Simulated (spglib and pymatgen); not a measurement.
Space group P6₃/mmc (No. 194); a = 6.613 Å, b = 6.613 Å, c = 5.147 Å, α = 90.00°, β = 90.00°, γ = 120.00°

```json
[
 {"atom": "Er", "site": "2d", "symmetry": "-6m2", "x": "0.6667", "y": "0.3333", "z": "0.2500"},
 {"atom": "Mg", "site": "6h", "symmetry": "mm2", "x": "0.1638", "y": "0.3276", "z": "0.2500"}
]
```

All Mg atoms are moved by 0.15 Å along [010], the rest is kept.

Task: Give the symmetry of the changed crystal and its independent sites.

Result: Orthorhombic, point group mm2 (order 4, from 24), Pearson symbol oS16. (No energy is implied.) Sites in one of the equivalent settings:

Space group Ama2 (No. 40); a = 5.1471 Å, b = 11.4546 Å, c = 6.6133 Å, α = β = γ = 90.00°

```
atom  site  symmetry       x       y       z
----  ----  --------  ------  ------  ------
Er      4b       m..  0.2500  0.3333  0.0000
Mg      4b       m..  0.7500  0.1638  0.0227
Mg      4b       m..  0.2500  0.0819  0.2684
Mg      4b       m..  0.2500  0.0819  0.7770
```

The structure is the DFT-relaxed one (GGA, GGA+U or r2SCAN) of Materials Project entry mp-1184313. Worked out with spglib and pymatgen to 0.01 Å.
